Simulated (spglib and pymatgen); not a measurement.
Simulated powder pattern, Fe Kα, λ = 1.93735 Å (kinematic, ideal powder, no thermal factors, no anomalous dispersion; the 14 strongest lines at most, above 1 %, up to 2θ = 90°):

| 2θ (°) | I/Imax (%) |
|---|---|
| 40.24 | 37 |
| 42.76 | 43 |
| 46.19 | 29 |
| 50.24 | 20 |
| 51.99 | 54 |
| 53.30 | 100 |
| 54.97 | 37 |
| 56.99 | 23 |
| 58.22 | 17 |
| 60.16 | 71 |
| 64.75 | 37 |
| 69.18 | 16 |
| 70.62 | 13 |
| 74.88 | 11 |

Task: Pick the candidate that matches the pattern.
A. GaAs, F-43m (No. 216), a = b = c = 5.7502 Å, α = β = γ = 90.00°
B. VGe2, P6₂22 (No. 180), a = b = 4.7742 Å, c = 6.5840 Å, α = β = 90.00°, γ = 120.00°
C. V2Ga5, P4/mbm (No. 127), a = b = 8.9046 Å, c = 2.6571 Å, α = β = γ = 90.00°
D. VN, P-6m2 (No. 187), a = b = 2.7339 Å, c = 2.6414 Å, α = β = 90.00°, γ = 120.00°

Result: C, V2Ga5, P4/mbm (No. 127), a = b = 8.9046 Å, c = 2.6571 Å, α = β = γ = 90.00°

Other candidates: VGe2, DFT-relaxed, Materials Project mp-1084800; GaAs, DFT-relaxed, Materials Project mp-2534; VN, DFT-relaxed, Materials Project mp-1018027.

Coordinates from mp-20405 of the Materials Project (computed, not measured). (spglib and pymatgen; tolerance 0.01 Å.)
